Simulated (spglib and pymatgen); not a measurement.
Simulated powder pattern, Fe Kα, λ = 1.93735 Å (kinematic, ideal powder, no thermal factors, no anomalous dispersion; the 14 strongest lines at most, above 1 %, up to 2θ = 90°):

| 2θ (°) | I/Imax (%) |
|---|---|
| 21.64 | 100 |
| 30.79 | 36 |
| 40.35 | 6.9 |
| 44.11 | 23 |
| 46.24 | 38 |
| 49.64 | 35 |
| 51.60 | 33 |
| 61.31 | 13 |
| 65.82 | 20 |
| 72.84 | 11 |
| 78.57 | 9.3 |
| 82.67 | 11 |
| 85.20 | 5.9 |
| 86.72 | 12 |

### Question
Which structure gives this pattern?
A. NaH, Fm-3m (No. 225), a = b = c = 4.7728 Å, α = β = γ = 90.00°
B. Na2S, Fm-3m (No. 225), a = b = c = 6.4983 Å, α = β = γ = 90.00°
C. Na2Au, I4/mcm (No. 140), a = b = 7.2969 Å, c = 5.6170 Å, α = β = γ = 90.00°
D. RbAu, Pm-3m (No. 221), a = b = c = 4.1046 Å, α = β = γ = 90.00°

### Answer
C, Na2Au, I4/mcm (No. 140), a = b = 7.2969 Å, c = 5.6170 Å, α = β = γ = 90.00°

Other candidates: RbAu, DFT-relaxed, Materials Project mp-30373; Na2S, DFT-relaxed, Materials Project mp-648; NaH, DFT-relaxed, Materials Project mp-23870.

Coordinates from mp-1363 of the Materials Project (computed, not measured). (spglib and pymatgen; tolerance 0.01 Å.)
